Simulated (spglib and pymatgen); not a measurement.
```
In
1.0
    3.33548     0.00000     0.00000
   -1.66774     2.88861     0.00000
    0.00000     0.00000     5.50914
In
2
Cartesian
  0.00000   1.92574   1.37729
  1.66774   0.96287   4.13185
```

**Question.** Give the reciprocal lattice vectors (with 2π) and the volume of the Brillouin zone.

**Answer.** rows in 1/Å:
```
1.8837  1.0876  0.0000
0.0000  2.1752  0.0000
0.0000  0.0000  1.1405
```

Zone volume 4.673 Å⁻³.

**Question.** How many irreducible k-points remain of a Γ-centred 11×11×6 mesh, with time reversal?

**Answer.** 64 of 726.

The structure is the DFT-relaxed one (GGA, GGA+U or r2SCAN) of Materials Project entry mp-973111. (spglib and pymatgen; tolerance 0.01 Å.)
